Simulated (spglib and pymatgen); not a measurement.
## SrGaGe: a form to analyse

```
CELL_PARAMETERS angstrom
      4.26941     0.00000     0.00000
     -2.13471     3.69742     0.00000
      0.00000     0.00000     4.71169
ATOMIC_POSITIONS crystal
  Sr 0.00000 0.00000 0.00000
  Ga 0.33333 0.66667 0.50000
  Ge 0.66667 0.33333 0.50000
```

Write the same structure as an XYZ file.


```xyz
3
Lattice="4.2694 0.0000 0.0000 -2.1347 3.6974 0.0000 0.0000 0.0000 4.7117" Properties=species:S:1:pos:R:3 pbc="T T T"
Sr     0.0000     0.0000     0.0000
Ga     0.0000     2.4649     2.3558
Ge     2.1347     1.2325     2.3558
```

Coordinates from mp-1218272 of the Materials Project (computed, not measured). By spglib and pymatgen, symprec 0.01 Å.
